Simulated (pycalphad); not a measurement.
Phase fractions of Cr-34.65Zn (at.%)

Computed with pycalphad from the COST 507 light-alloy database (1999), at 1 atm. No gas phase is included, though pure Zn would boil below 1450 K. The data set is of 1999 and partly superseded. Amounts are mole fractions of atoms. Diffusion is slow at the low end, where real alloys seldom reach equilibrium.

```csv
T (K),bcc,liquid,CRZN13
1450,0.579,0.421,-
1410,0.593,0.407,-
1370,0.604,0.396,-
1330,0.612,0.388,-
1290,0.620,0.380,-
1250,0.625,0.375,-
1210,0.630,0.370,-
1170,0.635,0.365,-
1130,0.638,0.362,-
1090,0.641,0.359,-
1050,0.643,0.357,-
1010,0.646,0.354,-
970,0.647,0.353,-
930,0.649,0.351,-
890,0.650,0.350,-
850,0.651,0.349,-
810,0.652,0.348,-
770,0.652,0.348,-
730,0.627,-,0.373
690,0.627,-,0.373
650,0.627,-,0.373
610,0.627,-,0.373
570,0.627,-,0.373
530,0.627,-,0.373
490,0.627,-,0.373
450,0.627,-,0.373
410,0.627,-,0.373
370,0.627,-,0.373
```

Database names, with the compositions (at.%) that they take in these runs: CRZN13: Zn 93 Cr 7.
